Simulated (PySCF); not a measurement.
Gas-phase reaction: 3 SiH3Cl + 3 CH ⇌ H3SiSiCl3 + (CH3)3Si

Computed with PySCF (xtb for GFN2) and rigid-rotor harmonic-oscillator thermochemistry at 1 bar. † marks an energy on the PBE0/def2-TZVP geometry and frequencies; other levels use their own. Open shells (unrestricted): CH (multiplicity 2, electronic degeneracy 4), (CH3)3Si (multiplicity 2); the rest are closed-shell singlets. GFN2 has no spin-polarisation term. Spin-orbit splitting is ignored; it lowers the true energy and changes the entropy of CH. B3LYP is the form with VWN-RPA correlation. H3SiSiCl3, (CH3)3Si: computed as isolated molecules; such fragments, hydroxides, amides, oligomers or adducts are transient or little studied in the gas. The harmonic model lacks anharmonicity and excited electronic states, which grow with temperature; levels with a mode under 35 cm⁻¹ are left out. Internal rotation in H3SiSiCl3, (CH3)3Si is treated as a harmonic vibration of one conformer, which makes the entropy rough. Warning, spin contamination: CH (B3LYP/def2-TZVP†, PBE/def2-SVP).

ΔH° and ΔS° at 298 K: B3LYP/def2-TZVP† -1731 kJ, -587 J/K; GFN2-xTB -1752 kJ, -566 J/K; PBE/def2-SVP -1933 kJ, -585 J/K.

**Question.** With the heat capacities included, give log10 K (1 bar) at 500, 1000, 1200, 1400, 1800 K from B3LYP/def2-TZVP†, GFN2-xTB, PBE/def2-SVP.

**Answer.** 
| T (K) | B3LYP/def2-TZVP† | GFN2-xTB | PBE/def2-SVP |
|---|---|---|---|
| 500 | 150.2 | 153.4 | 171.4 |
| 1000 | 59.9 | 61.7 | 70.6 |
| 1200 | 44.9 | 46.5 | 53.8 |
| 1400 | 34.2 | 35.7 | 41.9 |
| 1800 | 20.1 | 21.3 | 26.1 |
